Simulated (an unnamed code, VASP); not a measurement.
# SnGe2 in two plane-wave programs, part 2 of 2

One calculation is typed for both programs; each brings its own data sets. How far apart do they land? The cell is generated by rule, not measured, and may not be a known phase. The cell is taken from a series of runs on this material, whose earlier steps may have relaxed, scaled, displaced or heated it; both programs get it as it stands.

VASP 6.6.1 and the unnamed code.

So far. Step 2 (unnamed code: single point, PBEsol, pair 1): The run ends at a pressure of -0.74 GPa, with forces up to 0.95 eV/Å. Step 3 (VASP: single point, PBEsol, pair 1): The run ends at a pressure of -0.84 GPa, with forces up to 0.95 eV/Å.

The structure was built from a prototype and need not be the compound's stable phase.

## (5) the unnamed code: single point, PBEsol, pair 2

Level of this step: the unnamed code beside VASP: Kohn-Sham DFT, plane waves, PBEsol (unnamed code).

A single point takes one fixed geometry, so differences don't come from the geometry; what else differs is listed under the comparison.

The cell is taken from a series of runs on this material, whose earlier steps may have relaxed, scaled, displaced or heated it; both programs get it as it stands.

File input.yaml:

```yaml
crystal:
  lattice:
    - [5.9457589544, 5.9457589544, 0.0]
    - [5.9457589544, 0.0, 5.9457589544]
    - [5.9457589544, 0.0, -5.9457589544]
  atoms:
    - { symbol: Sn, position: [0.0185551842, 0.4907224079, 0.4907224079] }
    - { symbol: Sn, position: [-0.0185551842, 0.0092775921, 1.0092775921] }
    - { symbol: Sn, position: [0.4814448158, 0.2592775921, 0.7592775921] }
    - { symbol: Sn, position: [0.5185551842, 0.7407224079, 0.2407224079] }
    - { symbol: Ge, position: [0.289158315, 0.0793133221, 0.8554208425] }
    - { symbol: Ge, position: [0.210841685, 0.6706866779, 0.3945791575] }
    - { symbol: Ge, position: [0.789158315, 0.1054208425, 0.8293133221] }
    - { symbol: Ge, position: [0.710841685, 0.6445791575, 0.4206866779] }
    - { symbol: Ge, position: [0.289158315, 0.6315283629, 0.8554208425] }
    - { symbol: Ge, position: [0.210841685, 0.1184716371, 0.3945791575] }
    - { symbol: Ge, position: [0.789158315, 0.1054208425, 0.3815283629] }
    - { symbol: Ge, position: [0.710841685, 0.6445791575, 0.8684716371] }
kpoints:
  mp_grid: { grid: [6, 6, 6] }
hamiltonian:
  xc: pbesol
scf:
  occupations: { method: methfessel_paxton, width: 0.2 }
output:
  forces: true
  stress: true
  eigenvalues: true
```

Launch:

```
> dft run input.yaml --threads 8 --pin off --max-ram 14336MiB --backend cpu --events-out ev --progress --plain --runs-dir out
```

Numbers of over 12 decimals in the logs are rounded to 6 here.

The program printed:

```text
[...]
Crystal: 12 atoms, lattice volume = 420.390 Å³
Basis set: ecut = 420 eV, 8099 PW (Γ), exchange–correlation on 120×120×120 points (8 copies of the dense FFT grid, shifted against one another)
Bands: 101, of which v1, the nominal top of the filled ones, is band 84 counted from 1 (83 counted from 0)
Symmetry: 16 space group operations
[...]
k-points: 30 of 216
[...]
k-point 0: bands = [... 80 lower, 4.7832, 4.7832, 5.0451, 5.4028, 5.4028, 5.8594, 5.9482, 6.3781, ... 13 higher]
  k-point 1: bands = [... 80 lower, 4.6949, 4.7877, 5.0025, 5.1695, 5.2214, 5.6967, 5.8962, 6.1050, ... 13 higher]
  k-point 2: bands = [... 80 lower, 4.4380, 4.5600, 4.6801, 4.9605, 4.9898, 5.2521, 5.5419, 5.8242, ... 13 higher]
  k-point 29: bands = [... 80 lower, 4.1849, 4.1849, 4.5385, 4.5385, 4.7953, 4.7953, 5.5240, 5.5240, ... 13 higher]
[key lines of the parts left out:]
SCF converged after 8 iterations
Free energy (F): -57814.976654 eV
Fermi energy:    4.909123 eV
P = ⅓ Tr σ = -1.4864 GPa (-14.864 kbar)
```

The job ended after 19 s (8 threads of Arm Neoverse N1, shared host; peak memory 2.5 GiB).

The run ends at a pressure of -1.49 GPa, with forces up to 1.3 eV/Å.

## (6) VASP: single point, PBEsol, pair 2

The same cell, functional, mesh and smearing now go to VASP, with its own data sets.

File INCAR:

```
SYSTEM = SnGe2
PREC = Accurate
ENCUT = 500
EDIFF = 1E-06
NELM = 120
ISMEAR = 1
SIGMA = 0.2
LREAL = .FALSE.
ALGO = Normal
GGA = PS
NBANDS = 104
LORBIT = 11
LWAVE = .FALSE.
LCHARG = .FALSE.
ISIF = 2
LASPH = .TRUE.
GGA_COMPAT = .FALSE.
KPAR = 2
```

File POSCAR:

```
SnGe2
1.0
    5.9457589544      5.9457589544      0.0000000000
    5.9457589544      0.0000000000      5.9457589544
    5.9457589544      0.0000000000     -5.9457589544
Sn Ge
4 8
Direct
    0.0185551842      0.4907224079      0.4907224079
    0.9814448158      0.0092775921      0.0092775921
    0.4814448158      0.2592775921      0.7592775921
    0.5185551842      0.7407224079      0.2407224079
    0.2891583150      0.0793133221      0.8554208425
    0.2108416850      0.6706866779      0.3945791575
    0.7891583150      0.1054208425      0.8293133221
    0.7108416850      0.6445791575      0.4206866779
    0.2891583150      0.6315283629      0.8554208425
    0.2108416850      0.1184716371      0.3945791575
    0.7891583150      0.1054208425      0.3815283629
    0.7108416850      0.6445791575      0.8684716371
```

File KPOINTS:

```
Automatic mesh
0
Gamma
6 6 6
0 0 0
```

Potentials, in the order of the species: Sn_d and Ge_d (PBE family, release 64).

Launch:

```
> mpirun -np 2 vasp_std
```

The program printed:

```text
[banner, memory and clock lines left out]
running    2 mpi-ranks, on    1 nodes
[...]
[... a notice as in an earlier step ...]

 LDA part: xc-table for (Slater+PW92), standard interpolation
 POSCAR, INCAR and KPOINTS ok, starting setup
[...]
entering main loop
       N       E                     dE             d eps       ncg     rms          rms(c)
DAV:   1     0.218581360197E+04    0.21858E+04   -0.75454E+04  7824   0.333E+03
DAV:   2     0.488798151872E+03   -0.16970E+04   -0.16280E+04  6240   0.104E+03
DAV:   3     0.120765953744E+02   -0.47672E+03   -0.46181E+03  6480   0.284E+02
DAV:   4    -0.424346506368E+02   -0.54511E+02   -0.53015E+02  7128   0.105E+02
[...]
DAV:  11    -0.444106792215E+02   -0.23388E-04   -0.87710E-05  6880   0.431E-02    0.115E-02
DAV:  12    -0.444106834251E+02   -0.42036E-05   -0.89703E-06  5264   0.120E-02    0.462E-03
DAV:  13    -0.444106836049E+02   -0.17989E-06   -0.27013E-06  5048   0.806E-03
   1 F= -.44410684E+02 E0= -.44408112E+02  d E =-.771579E-02
```

OUTCAR, selected parts (step 6):

```text
  Total       -3.5009015     -5.3278984     -3.5009015     -0.0000000     -0.0000000      0.0000000
  in kB      -13.3425422    -20.3055439    -13.3425422     -0.0000000     -0.0000000      0.0000000
  external PRESSURE =     -15.6635428 kB  Pullay stress =       0.0000000 kB

 POSITION                                       TOTAL-FORCE (eV/Angst)
 -----------------------------------------------------------------------------------
      5.94576      0.11032      0.00000         0.000000      0.543184      0.000000
      5.94576      5.83543      0.00000        -0.000000     -0.543184      0.000000
      8.91864      2.86255     -2.97288        -0.000000     -0.543184      0.000000
      8.91864      3.08320      2.97288         0.000000      0.543184      0.000000
      7.27697      1.71927     -4.61455        -0.631181      0.962604     -0.631181
      7.58743      1.25361      1.64167         0.631181     -0.962604      0.631181
     10.24985      4.69215     -4.30409        -0.631181      0.962604      0.631181
     10.56031      4.22649      1.33121         0.631181     -0.962604     -0.631181
     10.56031      1.71927     -1.33121         0.631181      0.962604      0.631181
      4.30409      1.25361     -1.64167        -0.631181     -0.962604     -0.631181
      7.58743      4.69215     -1.64167         0.631181      0.962604     -0.631181
     13.22273      4.22649     -1.33121        -0.631181     -0.962604      0.631181
 -----------------------------------------------------------------------------------
    total drift:                               -0.000000      0.000000      0.000000

  FREE ENERGIE OF THE ION-ELECTRON SYSTEM (eV)
  ---------------------------------------------------
  free  energy   TOTEN  =       -44.4106836049 eV

  energy  without entropy=      -44.4029678108  energy(sigma->0) =      -44.40811167

[... 2 parts as in an earlier step ...]

[... 1 further part left out ...]
[key lines of the parts left out:]
E-fermi :   2.6473
```

The run ends at a pressure of -1.57 GPa, with forces up to 1.3 eV/Å.

## (7) Comparison

Compared:

```tsv
quantity	unnamed code	VASP	difference
pressure (GPa)	-1.49	-1.57	+0.08
```

Forces on 7 of the 12 atoms, those with the largest forces and the largest differences (eV/Å; atoms numbered as in POSCAR):

```tsv
atom	unnamed code x, y, z	VASP x, y, z
Ge5	-0.633, 0.962, -0.633	-0.631, 0.963, -0.631
Ge6	0.633, -0.962, 0.633	0.631, -0.963, 0.631
Ge7	-0.633, 0.962, 0.633	-0.631, 0.963, 0.631
Ge8	0.633, -0.962, -0.633	0.631, -0.963, -0.631
Ge9	0.633, 0.962, 0.633	0.631, 0.963, 0.631
Ge11	0.633, 0.962, -0.633	0.631, 0.963, -0.631
Ge12	-0.633, -0.962, 0.633	-0.631, -0.963, 0.631
```

The forces differ by 1.4 meV/Å r.m.s., which is 0.2 % of the r.m.s. force of 0.645 eV/Å (both taken over all components).

## (8) VASP: single point, PBEsol, pair 3

A single point takes one fixed geometry, so differences don't come from the geometry; what else differs is listed under the comparison.

INCAR is that of step 6.

File POSCAR:

```
SnGe2
1.0
    5.9457589544      5.9457589544      0.0000000000
    5.9457589544      0.0000000000      5.9457589544
    5.9457589544      0.0000000000     -5.9457589544
Sn Ge
4 8
Direct
    0.0260932278      0.4869533861      0.4869533861
    0.9739067722      0.0130466139      0.0130466139
    0.4739067722      0.2630466139      0.7630466139
    0.5260932278      0.7369533861      0.2369533861
    0.3050663805      0.0607531092      0.8474668098
    0.1949336195      0.6892468908      0.4025331902
    0.8050663805      0.0974668098      0.8107531092
    0.6949336195      0.6525331902      0.4392468908
    0.3050663805      0.6341805104      0.8474668098
    0.1949336195      0.1158194896      0.4025331902
    0.8050663805      0.0974668098      0.3841805104
    0.6949336195      0.6525331902      0.8658194896
```

KPOINTS is that of step 6.

Launch:

```
> mpirun -np 2 vasp_std
```

The program printed:

```text
[... set-up lines as in an earlier step ...]
 entering main loop
       N       E                     dE             d eps       ncg     rms          rms(c)
DAV:   1     0.217854176347E+04    0.21785E+04   -0.75512E+04  7840   0.333E+03
DAV:   2     0.486919335973E+03   -0.16916E+04   -0.16211E+04  6240   0.105E+03
DAV:   3     0.101994564029E+02   -0.47672E+03   -0.46231E+03  6440   0.284E+02
DAV:   4    -0.441936528802E+02   -0.54393E+02   -0.53012E+02  7160   0.105E+02
[...]
DAV:  12    -0.460746801897E+02   -0.71820E-05   -0.17896E-05  6872   0.191E-02    0.717E-03
DAV:  13    -0.460746839669E+02   -0.37772E-05   -0.83067E-06  5192   0.119E-02    0.302E-03
DAV:  14    -0.460746842540E+02   -0.28708E-06   -0.80197E-07  4296   0.501E-03
   1 F= -.46074684E+02 E0= -.46077958E+02  d E =0.982005E-02
```

Parts of OUTCAR (step 8):

```text
  Total       -6.0346379     -9.6576019     -6.0346379      0.0000000      0.0000000      0.0000000
  in kB      -22.9990505    -36.8067940    -22.9990505      0.0000000      0.0000000      0.0000000
  external PRESSURE =     -27.6016317 kB  Pullay stress =       0.0000000 kB

 POSITION                                       TOTAL-FORCE (eV/Angst)
 -----------------------------------------------------------------------------------
      5.94576      0.15514      0.00000         0.000000      0.438337     -0.000000
      5.94576      5.79061      0.00000         0.000000     -0.438337     -0.000000
      8.91864      2.81774     -2.97288         0.000000     -0.438337     -0.000000
      8.91864      3.12802      2.97288         0.000000      0.438337     -0.000000
      7.21391      1.81385     -4.67761        -0.814263      1.205206     -0.814263
      7.65049      1.15903      1.70473         0.814263     -1.205206      0.814263
     10.18679      4.78673     -4.24103        -0.814263      1.205206      0.814263
     10.62337      4.13191      1.26815         0.814263     -1.205206     -0.814263
     10.62337      1.81385     -1.26815         0.814263      1.205206      0.814263
      4.24103      1.15903     -1.70473        -0.814263     -1.205206     -0.814263
      7.65049      4.78673     -1.70473         0.814263      1.205206     -0.814263
     13.15967      4.13191     -1.26815        -0.814263     -1.205206      0.814263
 -----------------------------------------------------------------------------------
    total drift:                                0.000000      0.000000     -0.000000

  FREE ENERGIE OF THE ION-ELECTRON SYSTEM (eV)
  ---------------------------------------------------
  free  energy   TOTEN  =       -46.0746842540 eV

  energy  without entropy=      -46.0845043059  energy(sigma->0) =      -46.07795760

[... 2 parts as in an earlier step ...]

[... 1 further part left out ...]
[key lines of the parts left out:]
E-fermi :   2.6278
```

The run ends at a pressure of -2.76 GPa, with forces up to 1.7 eV/Å.

## (9) the unnamed code: single point, PBEsol, pair 3

The same cell, functional, mesh and smearing now go to the unnamed code, which takes its cutoff from its data sets.

The cell is taken from a series of runs on this material, whose earlier steps may have relaxed, scaled, displaced or heated it; both programs get it as it stands.

File input.yaml:

```yaml
crystal:
  lattice:
    - [5.9457589544, 5.9457589544, 0.0]
    - [5.9457589544, 0.0, 5.9457589544]
    - [5.9457589544, 0.0, -5.9457589544]
  atoms:
    - { symbol: Sn, position: [0.0260932278, 0.4869533861, 0.4869533861] }
    - { symbol: Sn, position: [-0.0260932278, 0.0130466139, 1.0130466139] }
    - { symbol: Sn, position: [0.4739067722, 0.2630466139, 0.7630466139] }
    - { symbol: Sn, position: [0.5260932278, 0.7369533861, 0.2369533861] }
    - { symbol: Ge, position: [0.3050663805, 0.0607531092, 0.8474668098] }
    - { symbol: Ge, position: [0.1949336195, 0.6892468908, 0.4025331902] }
    - { symbol: Ge, position: [0.8050663805, 0.0974668098, 0.8107531092] }
    - { symbol: Ge, position: [0.6949336195, 0.6525331902, 0.4392468908] }
    - { symbol: Ge, position: [0.3050663805, 0.6341805104, 0.8474668098] }
    - { symbol: Ge, position: [0.1949336195, 0.1158194896, 0.4025331902] }
    - { symbol: Ge, position: [0.8050663805, 0.0974668098, 0.3841805104] }
    - { symbol: Ge, position: [0.6949336195, 0.6525331902, 0.8658194896] }
kpoints:
  mp_grid: { grid: [6, 6, 6] }
hamiltonian:
  xc: pbesol
scf:
  occupations: { method: methfessel_paxton, width: 0.2 }
output:
  forces: true
  stress: true
  eigenvalues: true
```

Launch:

```
> dft run input.yaml --threads 8 --pin off --max-ram 14336MiB --backend cpu --events-out ev --progress --plain --runs-dir out
```

The program printed:

```text
[...]
Crystal: 12 atoms, lattice volume = 420.390 Å³
Basis set: ecut = 420 eV, 8099 PW (Γ), exchange–correlation on 120×120×120 points (8 copies of the dense FFT grid, shifted against one another)
Bands: 101, of which v1, the nominal top of the filled ones, is band 84 counted from 1 (83 counted from 0)
Symmetry: 16 space group operations
[...]
k-points: 30 of 216
[...]
k-point 0: bands = [... 80 lower, 4.7884, 4.7884, 5.1804, 5.1804, 5.2506, 5.7098, 6.0830, 6.2540, ... 13 higher]
  k-point 1: bands = [... 80 lower, 4.7019, 4.7377, 4.8607, 5.0447, 5.3372, 5.7929, 5.8596, 5.9978, ... 13 higher]
  k-point 2: bands = [... 80 lower, 4.3730, 4.4656, 4.7146, 4.8392, 5.0747, 5.4187, 5.4516, 5.8492, ... 13 higher]
  k-point 29: bands = [... 80 lower, 4.2002, 4.2002, 4.5525, 4.5525, 4.6155, 4.6155, 5.4089, 5.4089, ... 13 higher]
[key lines of the parts left out:]
SCF converged after 7 iterations
Free energy (F): -57816.642561 eV
Fermi energy:    4.889730 eV
P = ⅓ Tr σ = -2.6783 GPa (-26.783 kbar)
```

It took 17 s on 8 threads of Arm Neoverse N1, shared host; peak memory 2.5 GiB.

The run ends at a pressure of -2.68 GPa, with forces up to 1.7 eV/Å.

## (10) Side by side

Both answers:

```tsv
quantity	unnamed code	VASP	difference
pressure (GPa)	-2.68	-2.76	+0.08
```

Forces on 7 of the 12 atoms, those with the largest forces and the largest differences (eV/Å; atoms numbered as in POSCAR):

```tsv
atom	unnamed code x, y, z	VASP x, y, z
Ge6	0.816, -1.205, 0.816	0.814, -1.205, 0.814
Ge7	-0.816, 1.205, 0.816	-0.814, 1.205, 0.814
Ge8	0.816, -1.205, -0.816	0.814, -1.205, -0.814
Ge9	0.816, 1.205, 0.816	0.814, 1.205, 0.814
Ge10	-0.816, -1.205, -0.816	-0.814, -1.205, -0.814
Ge11	0.816, 1.205, -0.816	0.814, 1.205, -0.814
Ge12	-0.816, -1.205, 0.816	-0.814, -1.205, 0.814
```

The forces differ by 1.1 meV/Å r.m.s., which is 0.1 % of the r.m.s. force of 0.799 eV/Å (both taken over all components).

## (11) What came out

```yaml
r_m_s_force_difference_single_point_pbesol_pair_1: 0.21 % of the r.m.s. force
r_m_s_force_difference_single_point_pbesol_pair_2: 0.21 % of the r.m.s. force
r_m_s_force_difference_single_point_pbesol_pair_3: 0.14 % of the r.m.s. force
```

In words: The r.m.s. force difference is 0.21 % of the r.m.s. force (single point, PBEsol, pair 2), within the 3 % picked in this series as the mark of a large difference. 1 further pair of this series is not shown here. Such differences can come from data sets, numerical settings and the points named under the comparisons, not from the functional's error against experiment.

[Lines on the potential files, build, host, timing and source positions are cut from VASP's logs without a mark.]

[Logs are printed without paths, hosts, clocks, repeated set-up lines and the standing remarks that a program may print on its own settings, such as how far it seeks lower states.]

[Hosts, paths, dates, database ids (printed as entryN), source tags and the programs' standing remarks are cut or masked in the printed files.]

[VASP runs that did not converge can be left out without a line of their own.]
